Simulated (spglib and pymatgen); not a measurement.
Simulated powder pattern, Cu Kα, λ = 1.54184 Å (kinematic, ideal powder, no thermal factors, no anomalous dispersion; the 14 strongest lines at most, above 1 %, up to 2θ = 90°):

| 2θ (°) | I/Imax (%) |
|---|---|
| 7.55 | 67 |
| 15.13 | 14 |
| 35.57 | 19 |
| 38.06 | 31 |
| 38.44 | 32 |
| 39.83 | 69 |
| 41.92 | 100 |
| 44.29 | 13 |
| 55.96 | 15 |
| 59.34 | 12 |
| 62.21 | 43 |
| 74.51 | 12 |
| 75.55 | 24 |
| 77.86 | 13 |

Problem. To which candidate does the pattern belong?
(A) Ti3AlC, Pm-3m (No. 221), a = b = c = 4.1699 Å, α = β = γ = 90.00°
(B) TiIN, Pmmn, origin choice 1 (No. 59), a = 3.5305 Å, b = 3.9516 Å, c = 9.3059 Å, α = β = γ = 90.00°
(C) Ti4AlN3, P6₃/mmc (No. 194), a = b = 2.9847 Å, c = 23.4164 Å, α = β = 90.00°, γ = 120.00°
(D) Ti3AlN, Pm-3m (No. 221), a = b = c = 4.1170 Å, α = β = γ = 90.00°

Solution. C, Ti4AlN3, P6₃/mmc (No. 194), a = b = 2.9847 Å, c = 23.4164 Å, α = β = 90.00°, γ = 120.00°

Other candidates: TiIN, DFT-relaxed, Materials Project mp-27848; Ti3AlN, DFT-relaxed, Materials Project mp-10675; Ti3AlC, DFT-relaxed, Materials Project mp-3271.

Coordinates from mp-568934 of the Materials Project (computed, not measured). Worked out with spglib and pymatgen to 0.01 Å.
